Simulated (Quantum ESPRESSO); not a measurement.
## Ni2H: the choice of pseudopotential set

Two starts of Ni2H are run at each rung of the pseudopotential set.

Calculated with Quantum ESPRESSO 7.5; PBE; plane waves with GBRV 1.5 PBE potentials, no spin-orbit coupling (settings of the first rung).

## (1) The structure

Symmetry: P-3m1, No. 164, trigonal system. Conventional cell: a = 2.643 Å, b = 2.643 Å, c = 4.308 Å, α = 90.00°, β = 90.00°, γ = 120.00°. Ni has 3 H at 1.83 Å nearest. H has 6 Ni at 1.83 Å nearest. Farther neighbours are not listed.

The cell comes from the Crystallography Open Database.

## (2) Rung 1, start ferro ++

File pw.in:

```
&CONTROL
  calculation = 'scf'
  prefix = 'pwscf'
  outdir = './tmp'
  pseudo_dir = './pseudo'
  disk_io = 'nowf'
  tprnfor = .true.
  tstress = .true.
/
&SYSTEM
  ibrav = 0
  nat = 3
  ntyp = 2
  ecutwfc = 40
  ecutrho = 280
  nbnd = 27
  occupations = 'smearing'
  smearing = 'fd'
  degauss = 0.00734986
  nspin = 2
  starting_magnetization(1) = 0.0556
  starting_magnetization(2) = 0
/
&ELECTRONS
  conv_thr = 6d-09
  electron_maxstep = 150
  mixing_beta = 0.3
/
ATOMIC_SPECIES
Ni     58.6934 ni_pbe_v1.4.uspp.F.UPF
H       1.0080 h_pbe_v1.4.uspp.F.UPF
CELL_PARAMETERS angstrom
   2.6430000000    0.0000000000    0.0000000000
  -1.3215000000    2.2889051422    0.0000000000
   0.0000000000    0.0000000000    4.3080000000
ATOMIC_POSITIONS crystal
Ni      0.3333333333    0.6666666667    0.2330000000
Ni      0.6666666667    0.3333333333    0.7670000000
H       0.0000000000    0.0000000000    0.0000000000
K_POINTS automatic
12 12 6 0 0 0
```

Run with:

```console
> OMP_NUM_THREADS=1 mpirun -n 4 pw.x -nk 4 -in pw.in > pw.out
```

Log:

```text
Program PWSCF v.7.5 starts

     Message from routine setup:
     using ibrav=0 with symmetry is DISCOURAGED, use correct ibrav instead

     K-points division:     npool     =       4
     Subspace diagonalization in iterative solution of the eigenvalue problem:

     bravais-lattice index     =            0
     lattice parameter (alat)  =       4.9945  a.u.
     unit-cell volume          =     175.8722 (a.u.)^3
     number of atoms/cell      =            3
     number of atomic types    =            2
     number of electrons       =        37.00
     number of Kohn-Sham states=           27
     kinetic-energy cutoff     =      40.0000  Ry
     charge density cutoff     =     280.0000  Ry
     scf convergence threshold =      6.0E-09
     mixing beta               =       0.3000
     number of iterations used =            8  plain     mixing
     Exchange-correlation=  SLA  PW   PBX  PBC
                           (   1   4   3   4   0   0   0)

     celldm(1)=   4.994546  celldm(2)=   0.000000  celldm(3)=   0.000000
     celldm(4)=   0.000000  celldm(5)=   0.000000  celldm(6)=   0.000000

     crystal axes: (cart. coord. in units of alat)
               a(1) = (   1.000000   0.000000   0.000000 )
               a(2) = (  -0.500000   0.866025   0.000000 )
               a(3) = (   0.000000   0.000000   1.629966 )

     reciprocal axes: (cart. coord. in units 2 pi/alat)
               b(1) = (  1.000000  0.577350 -0.000000 )
               b(2) = (  0.000000  1.154701  0.000000 )
               b(3) = (  0.000000 -0.000000  0.613510 )

     PseudoPot. # 1 for Ni read from file:
     ni_pbe_v1.4.uspp.F.UPF
     Pseudo is Ultrasoft + core correction, Zval = 18.0

     PseudoPot. # 2 for H  read from file:
     h_pbe_v1.4.uspp.F.UPF
     Pseudo is Ultrasoft, Zval =  1.0

     atomic species   valence    mass     pseudopotential
     Ni               18.00    58.69340     Ni( 1.00)
     H                 1.00     1.00800     H ( 1.00)

     Starting magnetic structure
     atomic species   magnetization
     Ni              0.056
     H               0.000

     12 Sym. Ops., with inversion, found

   Cartesian axes

     site n.     atom                  positions (alat units)
         1        Ni     tau(   1) = (  -0.0000000   0.5773503   0.3797821  )
         2        Ni     tau(   2) = (   0.5000000   0.2886751   1.2501839  )
         3        H      tau(   3) = (   0.0000000   0.0000000   0.0000000  )

     number of k points=   100  Fermi-Dirac smearing, width (Ry)=  0.0073

     Number of k-points >= 100: set verbosity='high' to print them.

     Dense  grid:    13909 G-vectors     FFT dimensions: (  27,  27,  45)

     Smooth grid:     5979 G-vectors     FFT dimensions: (  24,  24,  36)

     Check: negative core charge=   -0.000018
     Generating pointlists ...
     new r_m :   0.2851 (alat units)  1.4238 (a.u.) for type    1
     new r_m :   0.2851 (alat units)  1.4238 (a.u.) for type    2

     Initial potential from superposition of free atoms

     starting charge      33.0000, renormalised to      37.0000
     Starting wfcs are   27 randomized atomic wfcs

     Self-consistent Calculation

     iteration #  1     ecut=    40.00 Ry     beta= 0.30
     Davidson diagonalization with overlap
     ethr =  1.00E-02,  avg # of iterations =  4.6

     total energy              =    -670.60184436 Ry
     estimated scf accuracy    <      74.84543294 Ry

     total magnetization       =     0.30 Bohr mag/cell
     absolute magnetization    =     0.36 Bohr mag/cell

     iteration #  2     ecut=    40.00 Ry     beta= 0.30
     Davidson diagonalization with overlap
     ethr =  1.00E-02,  avg # of iterations =  3.0

     total energy              =    -686.35657099 Ry
     estimated scf accuracy    <       7.89988062 Ry

     total magnetization       =     0.07 Bohr mag/cell
     absolute magnetization    =     0.21 Bohr mag/cell

     [... further iterations left out ...]

     iteration # 13     ecut=    40.00 Ry     beta= 0.30
     Davidson diagonalization with overlap
     ethr =  6.56E-10,  avg # of iterations =  2.0

     total energy              =    -687.70792693 Ry
     estimated scf accuracy    <       0.00000001 Ry

     total magnetization       =     0.54 Bohr mag/cell
     absolute magnetization    =     0.62 Bohr mag/cell

     iteration # 14     ecut=    40.00 Ry     beta= 0.30
     Davidson diagonalization with overlap
     ethr =  3.43E-11,  avg # of iterations =  2.0

     Magnetic moment per site  (integrated on atomic sphere of radius R)
     atom   1 (R=0.285)  charge= 15.0602  magn=  0.2751
     atom   2 (R=0.285)  charge= 15.0602  magn=  0.2751
     atom   3 (R=0.285)  charge=  1.1305  magn= -0.0058

     End of self-consistent calculation

     Number of k-points >= 100: set verbosity='high' to print the bands.

     the Fermi energy is    15.0276 ev

!    total energy              =    -687.70792696 Ry
     estimated scf accuracy    <          4.5E-09 Ry
     smearing contrib. (-TS)   =      -0.00946383 Ry
     internal energy E=F+TS    =    -687.69846314 Ry

     The total energy is F=E-TS. E is the sum of the following terms:
     one-electron contribution =    -424.53598456 Ry
     hartree contribution      =     232.87793429 Ry
     xc contribution           =     -71.84882878 Ry
     ewald contribution        =    -424.19158408 Ry

     total magnetization       =     0.53 Bohr mag/cell
     absolute magnetization    =     0.61 Bohr mag/cell

     convergence has been achieved in  14 iterations

     Forces acting on atoms (cartesian axes, Ry/au):

     atom    1 type  1   force =     0.00000000   -0.00000000    0.04659039
     atom    2 type  1   force =     0.00000000   -0.00000000   -0.04659039
     atom    3 type  2   force =    -0.00000000    0.00000000    0.00000000

     Total force =     0.065889     Total SCF correction =     0.000511

     Computing stress (Cartesian axis) and pressure

          total   stress  (Ry/bohr**3)                   (kbar)     P=     -152.38
  -0.00106142  -0.00000000   0.00000000         -156.14       -0.00        0.00
  -0.00000000  -0.00106142   0.00000000           -0.00     -156.14        0.00
   0.00000000   0.00000000  -0.00098483            0.00        0.00     -144.87

=------------------------------------------------------------------------------=
   JOB DONE.
=------------------------------------------------------------------------------=
```

Wall time 25 s (4 MPI ranks of Intel Xeon 6975P-C (Granite Rapids), shared host); peak memory 0.35 GiB; 99 s of CPU time.

Spin moment in the atom's sphere by atom:

| atom | spin moment in the atom's sphere (μB) |
| --- | --- |
| Ni1 | 0.275 |
| Ni2 | 0.275 |
| H3 | -0.006 |

This step gave:

```yaml
magnetization: 0.535 μB
final_state: ferromagnetic
```

## (3) Rung 1, start antiferro +-

Edit pw.in of step 2 so:

```diff
@@ -12,6 +12,6 @@
   nat = 3
-  ntyp = 2
+  ntyp = 3
   ecutwfc = 40
   ecutrho = 280
-  nbnd = 27
+  nbnd = 26
   occupations = 'smearing'
@@ -21,3 +21,4 @@
   starting_magnetization(1) = 0.0556
-  starting_magnetization(2) = 0
+  starting_magnetization(2) = -0.0556
+  starting_magnetization(3) = 0
 /
@@ -29,3 +30,4 @@
 ATOMIC_SPECIES
-Ni     58.6934 ni_pbe_v1.4.uspp.F.UPF
+Ni1    58.6934 ni_pbe_v1.4.uspp.F.UPF
+Ni2    58.6934 ni_pbe_v1.4.uspp.F.UPF
 H       1.0080 h_pbe_v1.4.uspp.F.UPF
@@ -36,4 +38,4 @@
 ATOMIC_POSITIONS crystal
-Ni      0.3333333333    0.6666666667    0.2330000000
-Ni      0.6666666667    0.3333333333    0.7670000000
+Ni1     0.3333333333    0.6666666667    0.2330000000
+Ni2     0.6666666667    0.3333333333    0.7670000000
 H       0.0000000000    0.0000000000    0.0000000000
```

Log:

```text
     [... lines left out ...]
Program PWSCF v.7.5 starts
     [... lines left out ...]
     number of atoms/cell      =            3
     [... lines left out ...]
     number of electrons       =        37.00
     number of Kohn-Sham states=           26
     kinetic-energy cutoff     =      40.0000  Ry
     charge density cutoff     =     280.0000  Ry
     scf convergence threshold =      6.0E-09
     [... lines left out ...]
      6 Sym. Ops. (no inversion) found
     [... lines left out ...]
     number of k points=   100  Fermi-Dirac smearing, width (Ry)=  0.0073
     [... lines left out ...]
     iteration # 18     ecut=    40.00 Ry     beta= 0.30
     [... lines left out ...]
     Magnetic moment per site  (integrated on atomic sphere of radius R)
     atom   1 (R=0.285)  charge= 15.0614  magn= -0.0004
     atom   2 (R=0.285)  charge= 15.0614  magn=  0.0001
     atom   3 (R=0.285)  charge=  1.1297  magn=  0.0000
     [... lines left out ...]
     the Fermi energy is    14.9764 ev
!    total energy              =    -687.70760086 Ry
     estimated scf accuracy    <          7.4E-10 Ry
     smearing contrib. (-TS)   =      -0.01022064 Ry
     [... lines left out ...]
     total magnetization       =    -0.00 Bohr mag/cell
     absolute magnetization    =     0.00 Bohr mag/cell
     convergence has been achieved in  18 iterations
     [... lines left out ...]
     Total force =     0.065942     Total SCF correction =     0.000077
     [... lines left out ...]
          total   stress  (Ry/bohr**3)                   (kbar)     P=     -153.35
     [... lines left out ...]
```

Run time: 30 s. Hardware: 4 MPI ranks; peak memory 0.36 GiB; 2 min of CPU time.

Spin moment in the atom's sphere by atom:

| atom | spin moment in the atom's sphere (μB) |
| --- | --- |
| Ni1 | -0.0004 |
| Ni2 | 0.0001 |
| H3 | 0.0000 |

Read from the output:

| Item | Value |
| --- | --- |
| magnetization | 0 μB |
| final state | non-magnetic |

## (4) Rung 2, start ferro ++

File pw.in:

```
&CONTROL
  calculation = 'scf'
  prefix = 'pwscf'
  outdir = './tmp'
  pseudo_dir = './pseudo'
  disk_io = 'nowf'
  tprnfor = .true.
  tstress = .true.
/
&SYSTEM
  ibrav = 0
  nat = 3
  ntyp = 2
  ecutwfc = 60
  ecutrho = 480
  nbnd = 27
  occupations = 'smearing'
  smearing = 'fd'
  degauss = 0.00734986
  nspin = 2
  starting_magnetization(1) = 0.0556
  starting_magnetization(2) = 0
/
&ELECTRONS
  conv_thr = 6d-09
  electron_maxstep = 150
  mixing_beta = 0.3
/
ATOMIC_SPECIES
Ni     58.6934 ni_pbe_v1.4.uspp.F.UPF
H       1.0080 H.pbe-rrkjus_psl.1.0.0.UPF
CELL_PARAMETERS angstrom
   2.6430000000    0.0000000000    0.0000000000
  -1.3215000000    2.2889051422    0.0000000000
   0.0000000000    0.0000000000    4.3080000000
ATOMIC_POSITIONS crystal
Ni      0.3333333333    0.6666666667    0.2330000000
Ni      0.6666666667    0.3333333333    0.7670000000
H       0.0000000000    0.0000000000    0.0000000000
K_POINTS automatic
12 12 6 0 0 0
```

Log:

```text
     [... lines left out ...]
Program PWSCF v.7.5 starts
     [... lines left out ...]
     number of atoms/cell      =            3
     [... lines left out ...]
     number of electrons       =        37.00
     number of Kohn-Sham states=           27
     kinetic-energy cutoff     =      60.0000  Ry
     charge density cutoff     =     480.0000  Ry
     scf convergence threshold =      6.0E-09
     [... lines left out ...]
     12 Sym. Ops., with inversion, found
     [... lines left out ...]
     number of k points=   100  Fermi-Dirac smearing, width (Ry)=  0.0073
     [... lines left out ...]
     iteration # 15     ecut=    60.00 Ry     beta= 0.30
     [... lines left out ...]
     Magnetic moment per site  (integrated on atomic sphere of radius R)
     atom   1 (R=0.285)  charge= 15.0557  magn=  0.2746
     atom   2 (R=0.285)  charge= 15.0557  magn=  0.2746
     atom   3 (R=0.285)  charge=  1.1307  magn= -0.0058
     [... lines left out ...]
     the Fermi energy is    15.0309 ev
!    total energy              =    -687.71348082 Ry
     estimated scf accuracy    <          1.0E-09 Ry
     smearing contrib. (-TS)   =      -0.00946188 Ry
     [... lines left out ...]
     total magnetization       =     0.53 Bohr mag/cell
     absolute magnetization    =     0.61 Bohr mag/cell
     convergence has been achieved in  15 iterations
     [... lines left out ...]
     Total force =     0.066225     Total SCF correction =     0.000438
     [... lines left out ...]
          total   stress  (Ry/bohr**3)                   (kbar)     P=      -93.00
     [... lines left out ...]
```

Wall time 39 s (4 MPI ranks); peak memory 0.5 GiB.

This step gave:

- magnetization: 0.534 μB
- final state: ferromagnetic
- largest moment: 0.2746 μB

## (5) Rung 2, start antiferro +-

Edit pw.in of step 4 so:

```diff
@@ -12,6 +12,6 @@
   nat = 3
-  ntyp = 2
+  ntyp = 3
   ecutwfc = 60
   ecutrho = 480
-  nbnd = 27
+  nbnd = 26
   occupations = 'smearing'
@@ -21,3 +21,4 @@
   starting_magnetization(1) = 0.0556
-  starting_magnetization(2) = 0
+  starting_magnetization(2) = -0.0556
+  starting_magnetization(3) = 0
 /
@@ -29,3 +30,4 @@
 ATOMIC_SPECIES
-Ni     58.6934 ni_pbe_v1.4.uspp.F.UPF
+Ni1    58.6934 ni_pbe_v1.4.uspp.F.UPF
+Ni2    58.6934 ni_pbe_v1.4.uspp.F.UPF
 H       1.0080 H.pbe-rrkjus_psl.1.0.0.UPF
@@ -36,4 +38,4 @@
 ATOMIC_POSITIONS crystal
-Ni      0.3333333333    0.6666666667    0.2330000000
-Ni      0.6666666667    0.3333333333    0.7670000000
+Ni1     0.3333333333    0.6666666667    0.2330000000
+Ni2     0.6666666667    0.3333333333    0.7670000000
 H       0.0000000000    0.0000000000    0.0000000000
```

Log:

```text
     [... lines left out ...]
Program PWSCF v.7.5 starts
     [... lines left out ...]
     number of atoms/cell      =            3
     [... lines left out ...]
     number of electrons       =        37.00
     number of Kohn-Sham states=           26
     kinetic-energy cutoff     =      60.0000  Ry
     charge density cutoff     =     480.0000  Ry
     scf convergence threshold =      6.0E-09
     [... lines left out ...]
      6 Sym. Ops. (no inversion) found
     [... lines left out ...]
     number of k points=   100  Fermi-Dirac smearing, width (Ry)=  0.0073
     [... lines left out ...]
     iteration # 18     ecut=    60.00 Ry     beta= 0.30
     [... lines left out ...]
     Magnetic moment per site  (integrated on atomic sphere of radius R)
     atom   1 (R=0.285)  charge= 15.0569  magn= -0.0000
     atom   2 (R=0.285)  charge= 15.0569  magn=  0.0004
     atom   3 (R=0.285)  charge=  1.1299  magn= -0.0000
     [... lines left out ...]
     the Fermi energy is    14.9799 ev
!    total energy              =    -687.71315424 Ry
     estimated scf accuracy    <          1.2E-09 Ry
     smearing contrib. (-TS)   =      -0.01021886 Ry
     [... lines left out ...]
     total magnetization       =     0.00 Bohr mag/cell
     absolute magnetization    =     0.00 Bohr mag/cell
     convergence has been achieved in  18 iterations
     [... lines left out ...]
     Total force =     0.066322     Total SCF correction =     0.000062
     [... lines left out ...]
          total   stress  (Ry/bohr**3)                   (kbar)     P=      -94.97
     [... lines left out ...]
```

The job ended after 42 s (4 MPI ranks; peak memory 0.51 GiB; 2.8 min of CPU time).

Numbers from this step:

| Property | Result |
| --- | --- |
| magnetization | 0 μB |
| final state | non-magnetic |
| largest moment | 0 μB |

## (6) Rung 3, start ferro ++

File pw.in:

```
&CONTROL
  calculation = 'scf'
  prefix = 'pwscf'
  outdir = './tmp'
  pseudo_dir = './pseudo'
  disk_io = 'nowf'
  tprnfor = .true.
  tstress = .true.
/
&SYSTEM
  ibrav = 0
  nat = 3
  ntyp = 2
  ecutwfc = 70
  nbnd = 27
  occupations = 'smearing'
  smearing = 'fd'
  degauss = 0.00734986
  nspin = 2
  starting_magnetization(1) = 0.0556
  starting_magnetization(2) = 0
/
&ELECTRONS
  conv_thr = 6d-09
  electron_maxstep = 150
  mixing_beta = 0.3
/
ATOMIC_SPECIES
Ni     58.6934 Ni_ONCV_PBE-1.2.upf
H       1.0080 H_ONCV_PBE-1.2.upf
CELL_PARAMETERS angstrom
   2.6430000000    0.0000000000    0.0000000000
  -1.3215000000    2.2889051422    0.0000000000
   0.0000000000    0.0000000000    4.3080000000
ATOMIC_POSITIONS crystal
Ni      0.3333333333    0.6666666667    0.2330000000
Ni      0.6666666667    0.3333333333    0.7670000000
H       0.0000000000    0.0000000000    0.0000000000
K_POINTS automatic
12 12 6 0 0 0
```

Log:

```text
     [... lines left out ...]
Program PWSCF v.7.5 starts
     [... lines left out ...]
     number of atoms/cell      =            3
     [... lines left out ...]
     number of electrons       =        37.00
     number of Kohn-Sham states=           27
     kinetic-energy cutoff     =      70.0000  Ry
     charge density cutoff     =     280.0000  Ry
     scf convergence threshold =      6.0E-09
     [... lines left out ...]
     12 Sym. Ops., with inversion, found
     [... lines left out ...]
     number of k points=   100  Fermi-Dirac smearing, width (Ry)=  0.0073
     [... lines left out ...]
     iteration # 12     ecut=    70.00 Ry     beta= 0.30
     [... lines left out ...]
     Magnetic moment per site  (integrated on atomic sphere of radius R)
     atom   1 (R=0.285)  charge= 15.0247  magn=  0.2042
     atom   2 (R=0.285)  charge= 15.0247  magn=  0.2042
     atom   3 (R=0.285)  charge=  1.1236  magn= -0.0039
     [... lines left out ...]
     the Fermi energy is    16.7294 ev
!    total energy              =    -617.77909367 Ry
     estimated scf accuracy    <          4.0E-09 Ry
     smearing contrib. (-TS)   =      -0.00953608 Ry
     [... lines left out ...]
     total magnetization       =     0.41 Bohr mag/cell
     absolute magnetization    =     0.46 Bohr mag/cell
     convergence has been achieved in  12 iterations
     [... lines left out ...]
     Total force =     0.064615     Total SCF correction =     0.000796
     [... lines left out ...]
          total   stress  (Ry/bohr**3)                   (kbar)     P=      -86.58
     [... lines left out ...]
```

Run time: 52 s. Hardware: 4 MPI ranks; peak memory 0.4 GiB.

This step gave:

```yaml
magnetization: 0.406 μB
final_state: ferromagnetic
largest_moment: 0.2042 μB
```

[end of part 1 of 3]

[Logs and program files are shortened in this print: banners, set-up blocks, solver, clock and traceback lines can be left out without a mark of their own.]

[Logs are printed without paths, hosts, clocks, repeated set-up lines and the standing remarks that a program may print on its own settings, such as how far it seeks lower states.]

[Hosts, paths, dates, database ids (printed as entryN), source tags and the programs' standing remarks are cut or masked in the printed files.]

[Where a cell is said to come from a database of computed structures, the database is the Materials Project.]
